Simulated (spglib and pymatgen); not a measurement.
CsEr2Ag3Te5: orthorhombic, a = 4.5275 Å, b = 16.4101 Å, c = 18.5727 Å, α = 90.00°, β = 90.00°, γ = 90.00°.

Q: Give the spacings of the planes (1 -2 1) and (210) and the angle between them.

A: d(1 -2 1) = 3.877 Å, d(210) = 2.243 Å, angle between normals 38.4°; both lie in the zone [-1 2 5].

Q: Give the spacings of the planes (113) and (0 2 -1) and the angle between them.

A: d(113) = 3.567 Å, d(0 2 -1) = 7.505 Å, angle between normals 91.9°; both lie in the zone [-7 1 2].

Q: Compute d for (-1 0 3) and (130) and their interplanar angle.

A: d(-1 0 3) = 3.655 Å, d(130) = 3.488 Å, angle between normals 128.4°; both lie in the zone [-3 1 -1].

Coordinates from mp-1190252 of the Materials Project (computed, not measured). Worked out with spglib and pymatgen to 0.01 Å.
